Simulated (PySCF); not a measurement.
SiH₂I₂, SMILES I[SiH2]I.

Coordinates come from a B3LYP-D3(BJ)/def2-SVP optimisation. The isomer is the one that the SMILES or the coordinates give; other isomers of the formula were not compared. The def2 effective core potentials stand for the cores of I; spin–orbit coupling is left out.

All values below come from B3LYP-D3(BJ)/def2-SVP in PySCF 2.14.0.

Frequencies are harmonic and unscaled.

```tsv
mode	ν (cm⁻¹)	IR (km/mol)	Raman (Å⁴/amu)	depolarisation	moving atoms (share of kinetic energy)
1	84	0.2	5.8	0.58	I 88 %, Si 11 %
2	321	12.2	15.1	0.10	Si 73 %, I 22 %
3	389	84.8	5.1	0.75	Si 80 %, I 15 %
4	496	7.6	6.1	0.75	H 85 %, Si 15 %
5	659	0.0	20.8	0.75	H 100 %
6	802	367.8	14.2	0.75	H 94 %
7	926	134.0	19.0	0.63	H 96 %
8	2247	63.3	245.6	0.05	H 98 %
9	2266	61.9	120.5	0.75	H 95 %
```
